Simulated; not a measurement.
Process, species as SMILES: F[Si](Br)(Br)Br -> Br[Si](Br)Br + F atom (the F-Si bond at the site shown breaks; other sites are not compared here)
Structures are relaxed separately at B3LYP-D3(BJ)/def2-TZVP.

Property: bond dissociation energy (electronic energy difference), in kcal/mol. Cores are frozen in the correlated levels unless marked. UHF or UKS for open shells. Spin-orbit coupling is left out. The frozen core is the preceding noble-gas configuration, with the filled d and f shells of earlier blocks. Non-relativistic. CBS(X,Y): correlation extrapolated as X^-3; Hartree-Fock from the larger set. [CCSD(T)-MP2]/basis is that difference in the basis named.

```
level                            program  bond dissociation energy (kcal/mol)
------------------------  --------------  -----------------------------------
revPBE-D3(BJ)/def2-TZVPD  unnamed + dftd3                                140.3
```

Problem. Estimate the value at RI-MP2/CBS(def2-TZVPPD,def2-QZVPPD)+[CCSD(T)-MP2]/def2-TZVPPD as computed with an electronic-structure code.

Solution. 152.6 kcal/mol, so revPBE-D3(BJ)/def2-TZVPD differs from it by -12.3 kcal/mol.
